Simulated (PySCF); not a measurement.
Si(H)2(OH)(OEt), SMILES C(C)O[SiH2]O (PBE0/def2-SVP optimised geometry):

```
13

Si    -0.071    -0.549     0.000
O     -0.486     1.060     0.000
O     -0.646    -1.372     1.320
C     -0.211    -1.168     2.646
C     -0.694    -2.302     3.519
H      1.418    -0.549     0.000
H     -0.658    -1.264    -1.165
H     -1.418     1.264    -0.119
H     -0.597    -0.203     3.025
H      0.894    -1.103     2.684
H     -0.376    -2.153     4.562
H     -1.793    -2.365     3.495
H     -0.291    -3.262     3.164
```

Method: PBE0/def2-TZVP (PySCF).

Q: What are the frontier orbital energies and the dipole moment?

A: HOMO-2 -9.08 eV, HOMO-1 -8.68 eV, HOMO -8.21 eV, LUMO 0.58 eV, LUMO+1 1.09 eV; dipole moment 1.02 D.

On the same geometry PBE/def2-TZVP (PySCF) gives HOMO-2 -7.52 eV, HOMO-1 -7.15 eV, HOMO -6.67 eV, LUMO -0.31 eV, LUMO+1 0.24 eV; dipole moment 1.05 D.

Meta-Löwdin charges at PBE0/def2-TZVP: Si1 1.06, O2 -0.76, O3 -0.62, C4 0.02, C5 -0.34, H6 -0.13, H7 -0.13, H8 0.35, H9 0.10, H10 0.09, H11 0.12, H12 0.12, H13 0.12.
